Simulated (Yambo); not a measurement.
Yambo run on KH (rock salt, space group Fm-3m, No. 225). The wavefunctions come from this Quantum ESPRESSO step (LDA, PseudoDojo standard norm-conserving files, scalar-relativistic):

```
&CONTROL
  calculation = 'nscf'
  pseudo_dir = './pseudo'
  outdir = './out'
/
&SYSTEM
  ibrav = 0
  nat = 2
  ntyp = 2
  ecutwfc = 74.0
  ecutrho = 296.0
  occupations = 'fixed'
  force_symmorphic = .true.
  nbnd = 169
/
&ELECTRONS
  conv_thr = 2e-09
  diago_full_acc = .true.
  diago_thr_init = 1e-08
/
ATOMIC_SPECIES
H 1.0080 H.upf
K 39.0983 K.upf
CELL_PARAMETERS angstrom
  0.000000000000   2.836250000000   2.836250000000
  2.836250000000   0.000000000000   2.836250000000
  2.836250000000   2.836250000000   0.000000000000
ATOMIC_POSITIONS crystal
H   0.500000000000   0.500000000000   0.500000000000
K   0.000000000000   0.000000000000   0.000000000000
K_POINTS automatic
4 4 4 0 0 0
```

Yambo input:

```
rim_cut
gw0
dyson
el_el_corr
HF_and_locXC
ppa
em1d
RandQpts= 1000000
RandGvec= 1 Ry
EXXRLvcs= 74 Ry
VXCRLvcs= 296 Ry
Chimod= "HARTREE"
% BndsRnXp
 1 | 168 |
%
NGsBlkXp= 14 Ry
% LongDrXp
 1.0 | 1.0 | 1.0 |
%
PPAPntXp= 27.2114 eV
% GbndRnge
 1 | 168 |
%
GTermKind= "BG"
DysSolver= "n"
ExtendOut
% QPkrange
 1 | 1 | 5 | 6 |
 3 | 3 | 5 | 6 |
 7 | 7 | 5 | 6 |
 8 | 8 | 5 | 6 |
%
```

k points by index: 1 = Γ, 3 = L, 7 = X, 8 = W.

The o-*.qp file then holds:

```
#    K-point    Band    Eo [eV]    E [eV]    E-Eo [eV]    Vxc [eV]    Vnlxc [eV]    Sc|Eo [eV]    Sc|E [eV]    dSc/dw|Eo [eV]    Re(Z)    Im(Z)
#
    1    5    -2.066284    -3.986571    -1.920287    -8.561832    -12.51423    1.542454    2.032109    -6.937260    0.796840    -0.003000
    1    6    7.431046    9.258124    1.827078    -10.44312    -4.370098    -3.864301    -4.245941    -5.683469    0.827222    -0.001161
    3    5    0.000000    -1.950299    -1.950299    -10.08830    -13.59952    1.078253    1.560919    -6.733875    0.801622    -0.001590
    3    6    3.067502    4.023150    0.955648    -7.349323    -3.120038    -3.100507    -3.273638    -4.929067    0.846638    -0.001301
    7    5    -0.454169    -2.310222    -1.856053    -9.583002    -13.06628    1.161587    1.627224    -6.826090    0.799450    -0.001666
    7    6    5.048061    5.786046    0.737985    -7.574578    -3.406370    -3.286382    -3.430222    -5.302626    0.836910    -0.001421
    8    5    -0.153193    -2.030990    -1.877797    -9.866613    -13.30611    1.093260    1.561704    -6.787765    0.800352    -0.001618
    8    6    4.995176    6.016013    1.020838    -7.914656    -3.286124    -3.409720    -3.607695    -5.276355    0.837587    -0.001425
```
(The two width columns are left out.) Convergence of these settings isn't established.

Geometry of the Materials Project entry, not relaxed at this level.
